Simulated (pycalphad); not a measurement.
An equivalent pycalphad script:

```python
from pycalphad import Database, equilibrium, calculate, variables as v
import numpy as np
db = Database('COST507.tdb')
comps = ['TI', 'AL', 'VA']
phases = ['AL11TI5', 'AL2TI', 'AL3M_D022', 'ALM_D019', 'ALTI', 'BCC_A2', 'FCC_A1', 'HCP_A3', 'LIQUID']
eq = equilibrium(db, comps, phases, {v.X('AL'): 0.0028, v.T: np.arange(2100, 499, -75), v.P: 101325, v.N: 1}, output=['HM', 'SM'])
```

Computed with pycalphad from the COST 507 light-alloy database (1999), at 1 atm. The database dates from 1999; later assessments differ in places, in temperatures and in the compounds included. Amounts are mole fractions of atoms. Diffusion is slow at the low end, where real alloys seldom reach equilibrium.

Results at three of the temperatures:

```
T = 1875.00 K, P = 101325 Pa, N = 1 mol of atoms
G = -114723 J/mol, H = 53051 J/mol, S = 89.48 J/(mol K)  (SER reference)
chemical potentials (J/mol): Ti -114379, Al -237053
phase             fraction      x(Ti)      x(Al)
BCC_A2              1.0000     0.9972     0.0028
```

```
T = 1725.00 K, P = 101325 Pa, N = 1 mol of atoms
G = -101523 J/mol, H = 47701 J/mol, S = 86.51 J/(mol K)  (SER reference)
chemical potentials (J/mol): Ti -101183, Al -222663
phase             fraction      x(Ti)      x(Al)
BCC_A2              1.0000     0.9972     0.0028
```

```
T = 1650.00 K, P = 101325 Pa, N = 1 mol of atoms
G = -95092 J/mol, H = 45142 J/mol, S = 84.99 J/(mol K)  (SER reference)
chemical potentials (J/mol): Ti -94753, Al -215622
phase             fraction      x(Ti)      x(Al)
BCC_A2              1.0000     0.9972     0.0028
```

Changes of the phase set, refined by bisection:

```csv
T (°C),phases above,phases below
1668.8,liquid,bcc + liquid
1668.7,bcc + liquid,bcc
886.3,bcc,bcc + hcp
884.6,bcc + hcp,hcp
```

BCC_A2 is bcc.
